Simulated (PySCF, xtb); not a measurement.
hydroxy(silylmethyl)silane (CH8OSi2), SMILES O[SiH2]C[SiH3]. Other conformers were not sampled.

Harmonic wavenumbers (cm⁻¹) from GFN2-xTB (xtb) at its own minimum, in rising order: 53, 109, 140, 210, 255, 468, 497, 513, 611, 686, 719, 747, 769, 782, 791, 797, 812, 823, 889, 1020, 1138, 1460, 2220, 2224, 2252, 2258, 2327, 2956, 2972, 3674.

**Question.** What does PBE-D3(BJ)/def2-SVP run with PySCF give at its own minimum? (The exact figures need the calculation; the answer reports its results.)

**Answer.** 45, 111, 128, 198, 255, 446, 527, 536, 677, 692, 739, 806, 815, 869, 876, 906, 914, 918, 920, 988, 1033, 1329, 2131, 2158, 2164, 2168, 2195, 2979, 3045, 3768. Paired by order, the mean absolute difference is 58 cm⁻¹ and the zero-point energies are 50.3 and 50.5 kcal/mol.
